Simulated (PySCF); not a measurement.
Gas-phase reaction: InH3 + 3 Br2 → InBr3 + 3 HBr

Energies from PySCF, thermal terms from the rigid-rotor harmonic-oscillator model, ideal gas at 1 bar. † marks an energy on the PBE0/def2-TZVP geometry and frequencies. MP2 freezes the core. All species are closed-shell singlets. In: scalar-relativistic def2 core potential, no spin-orbit coupling. Br: all electrons, no relativistic terms. InH3: computed as isolated molecules; such fragments, hydroxides, amides, oligomers or adducts are transient or little studied in the gas. MP2 isn't extrapolated to the basis-set limit.

PBE0/def2-QZVP† gives ΔH°(298 K) = -650 kJ.

Question: What do MP2/def2-SVP†, r2SCAN/def2-TZVP†, ωB97X-V/def2-TZVP† give?

Answer: MP2/def2-SVP†: -764 kJ; r2SCAN/def2-TZVP†: -671 kJ; ωB97X-V/def2-TZVP†: -661 kJ. For scale, ΔH°(298 K) is -650 kJ at this level, -655 kJ at ωB97M-V/def2-TZVP†, and runs from -764 to -502 kJ over the 18 levels computed.
